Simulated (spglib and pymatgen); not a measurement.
Film: Nd(SiPt)2, P4/nmm, origin choice 1 (No. 129), a = b = 4.2557 Å, c = 9.8346 Å, α = β = γ = 90.00°.

Substrate: Pt, Fm-3m (No. 225), a = b = c = 3.9432 Å, α = β = γ = 90.00°; face (110).

How well do low-index faces of Nd(SiPt)2 match Pt (110)? Give a small common cell within about 3 % in length and 1 % in angle.

This is not unique; one that fits is lattice matching after Zur and McGill, cells up to 250 Å², about 3 % in length and 1 % in angle, strain as put on the film; geometry alone, chemistry at the interface ignored.

| film face | film meshes | substrate meshes | area (Å²) | side 1 (Å) | side 2 (Å) | angle (°) | strain 1 (%) | strain 2 (%) |
|---|---|---|---|---|---|---|---|---|
| (001) | 12 | 19 | 208.9 | 9.25 | 22.65 | 85.7 | -2.8 | -1.2 |
| (100) | 4 | 15 | 164.9 | 8.36 | 19.72 | 90.0 | -1.7 | +0.2 |
| (110) | 2 | 11 | 120.9 | 11.50 | 11.83 | 62.8 | -0.3 | +2.6 |
| (101) | none | – | – | – | – | – | – | – |

Pt: Coordinates from mp-126 of the Materials Project (computed, not measured).

The structure is the DFT-relaxed one (GGA, GGA+U or r2SCAN) of Materials Project entry mp-1084815. Analysis: spglib and pymatgen, 0.01 Å.
